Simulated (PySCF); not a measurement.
Gas-phase reaction: (CH3)3Si + C3H7 (n-propyl) ⇌ vinylsilane + C4H10 (isobutane)

Computed with PySCF (xtb for GFN2) and rigid-rotor harmonic-oscillator thermochemistry at 1 bar. † marks an energy on the PBE0/def2-TZVP geometry and frequencies; other levels use their own. Open shells (unrestricted): (CH3)3Si (multiplicity 2), C3H7 (n-propyl) (multiplicity 2); the rest are closed-shell singlets. GFN2 has no spin-polarisation term. (CH3)3Si: computed as isolated molecules; such fragments, hydroxides, amides, oligomers or adducts are transient or little studied in the gas. Warning, point group unlike the PBE0 one: C3H7 (n-propyl) (GFN2-xTB).

ωB97X-V/def2-TZVP† gives ΔH°(298 K) = -165 kJ.

Question: What do PBE0/def2-SVP†, GFN2-xTB, M06-2X/def2-TZVP† give?

Answer: PBE0/def2-SVP†: -143 kJ; GFN2-xTB: -348 kJ; M06-2X/def2-TZVP†: -154 kJ. For scale, ΔH°(298 K) is -165 kJ at this level, -169 kJ at ωB97M-V/def2-TZVP†, and runs from -348 to -96 kJ over the 18 levels computed.
